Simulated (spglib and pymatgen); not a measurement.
**BaGdCrFeO6 in F-43m**

Space group F-43m (No. 216); a = 8.290 Å, b = 8.290 Å, c = 8.290 Å, α = 90.00°, β = 90.00°, γ = 90.00°

| atom | site | symmetry | x | y | z |
|---|---|---|---|---|---|
| Ba | 4c | -43m | 0.2500 | 0.2500 | 0.2500 |
| Gd | 4b | -43m | 0.5000 | 0.5000 | 0.5000 |
| Cr | 4a | -43m | 0.0000 | 0.0000 | 0.0000 |
| Fe | 4d | -43m | 0.7500 | 0.7500 | 0.7500 |
| O | 24f | 2.mm | 0.0000 | 0.0000 | 0.2396 |

Task: List all atoms of the conventional cell.

Result: 40 atoms, in fractional coordinates:

```csv
atom,x,y,z
Ba,0.2500,0.2500,0.2500
Ba,0.2500,0.7500,0.7500
Ba,0.7500,0.2500,0.7500
Ba,0.7500,0.7500,0.2500
Gd,0.0000,0.0000,0.5000
Gd,0.0000,0.5000,0.0000
Gd,0.5000,0.0000,0.0000
Gd,0.5000,0.5000,0.5000
Cr,0.0000,0.0000,0.0000
Cr,0.0000,0.5000,0.5000
Cr,0.5000,0.0000,0.5000
Cr,0.5000,0.5000,0.0000
Fe,0.2500,0.2500,0.7500
Fe,0.2500,0.7500,0.2500
Fe,0.7500,0.2500,0.2500
Fe,0.7500,0.7500,0.7500
O,0.0000,0.0000,0.2396
O,0.0000,0.0000,0.7604
O,0.0000,0.2396,0.0000
O,0.0000,0.2604,0.5000
O,0.0000,0.5000,0.2604
O,0.0000,0.5000,0.7396
O,0.0000,0.7396,0.5000
O,0.0000,0.7604,0.0000
O,0.2396,0.0000,0.0000
O,0.2396,0.5000,0.5000
O,0.2604,0.0000,0.5000
O,0.2604,0.5000,0.0000
O,0.5000,0.0000,0.2604
O,0.5000,0.0000,0.7396
O,0.5000,0.2396,0.5000
O,0.5000,0.2604,0.0000
O,0.5000,0.5000,0.2396
O,0.5000,0.5000,0.7604
O,0.5000,0.7396,0.0000
O,0.5000,0.7604,0.5000
O,0.7396,0.0000,0.5000
O,0.7396,0.5000,0.0000
O,0.7604,0.0000,0.0000
O,0.7604,0.5000,0.5000
```

Structure: Materials Project mp-1518724, relaxed with DFT. (spglib and pymatgen; tolerance 0.01 Å.)
